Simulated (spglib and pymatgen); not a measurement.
## Ba(DySe2)2: one structure

The cell below is in an arbitrary setting: basis, origin, orientation and order of atoms are not standard.

```
CELL_PARAMETERS angstrom
      0.00000    -4.19822    15.15412
     12.81568     0.00000   -15.15412
    -12.81568     4.19822    15.15412
ATOMIC_POSITIONS crystal
  Ba 0.39384 0.62415 0.00592
  Ba 0.91082 0.65811 0.02290
  Ba 0.72126 0.45157 0.33334
  Ba 0.23824 0.48553 0.35032
  Dy 0.33764 0.24777 0.44972
  Dy 0.29444 0.86191 0.90652
  Dy 0.77229 0.32628 0.38437
  Dy 0.64191 0.06552 0.75399
  Dy 0.49498 0.56245 0.10706
  Dy 0.85979 0.78340 0.97187
  Dy 0.13710 0.54723 0.24918
  Dy 0.99017 0.04416 0.60225
  Se 0.86064 0.05655 0.97272
  Se 0.21507 0.07864 0.82715
  Se 0.18566 0.88157 0.29774
  Se 0.65600 0.56101 0.76808
  Se 0.82358 0.89617 0.43566
  Se 0.46553 0.57956 0.57761
  Se 0.50943 0.97482 0.12151
  Se 0.07583 0.04122 0.68791
  Se 0.77144 0.05313 0.38352
  Se 0.55625 0.06846 0.66833
  Se 0.97608 0.54867 0.58816
  Se 0.12265 0.13486 0.23473
  Se 0.80850 0.21351 0.92058
  Se 0.16655 0.53012 0.77863
  Se 0.44642 0.22811 0.05850
  Se 0.41701 0.03104 0.52909
```

Determine the space group and list the independent atoms.

Orthorhombic, point group mmm, Pearson symbol oP28; the primitive cell holds 28 atoms. Sites, in one of the equivalent choices of origin:

Space group Pnma (No. 62); a = 12.8157 Å, b = 4.1982 Å, c = 15.1541 Å, α = β = γ = 90.00°

| atom | site | symmetry | x | y | z |
|---|---|---|---|---|---|
| Ba | 4c | .m. | 0.2415 | 0.7500 | 0.3363 |
| Dy | 4c | .m. | 0.0652 | 0.7500 | 0.1089 |
| Dy | 4c | .m. | 0.4213 | 0.2500 | 0.1003 |
| Se | 4c | .m. | 0.2071 | 0.2500 | 0.1625 |
| Se | 4c | .m. | 0.1252 | 0.2500 | 0.4757 |
| Se | 4c | .m. | 0.0234 | 0.2500 | 0.7168 |
| Se | 4c | .m. | 0.4162 | 0.2500 | 0.4238 |

The structure is the DFT-relaxed one (GGA, GGA+U or r2SCAN) of Materials Project entry mp-1193797. By spglib and pymatgen, symprec 0.01 Å.
